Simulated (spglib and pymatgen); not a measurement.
**Mg2Au in Pnma**

Space group Pnma (No. 62); a = 6.1982 Å, b = 4.3376 Å, c = 8.4997 Å, α = β = γ = 90.00°

| atom | site | symmetry | x | y | z |
|---|---|---|---|---|---|
| Mg | 4c | .m. | 0.4588 | 0.2500 | 0.1944 |
| Mg | 4c | .m. | 0.1656 | 0.7500 | 0.0600 |
| Au | 4c | .m. | 0.2316 | 0.7500 | 0.3779 |

All Mg atoms are moved by 0.15 Å along [100], the rest is kept.

Question: Give the symmetry of the changed crystal and its independent sites.

Answer: Orthorhombic, point group mm2 (order 4, from 8), Pearson symbol oP12. Sites in one of the equivalent settings:

Space group Pmc2₁ (No. 26); a = 4.3376 Å, b = 8.4997 Å, c = 6.1982 Å, α = β = γ = 90.00°

| atom | site | symmetry | x | y | z |
|---|---|---|---|---|---|
| Mg | 2b | m.. | 0.5000 | 0.0556 | 0.0170 |
| Mg | 2a | m.. | 0.0000 | 0.5556 | 0.4346 |
| Mg | 2a | m.. | 0.0000 | 0.1900 | 0.3102 |
| Mg | 2b | m.. | 0.5000 | 0.6900 | 0.1414 |
| Au | 2b | m.. | 0.5000 | 0.3721 | 0.2316 |
| Au | 2a | m.. | 0.0000 | 0.1279 | 0.7684 |

The structure is the DFT-relaxed one (GGA, GGA+U or r2SCAN) of Materials Project entry mp-11250. By spglib and pymatgen, symprec 0.01 Å.
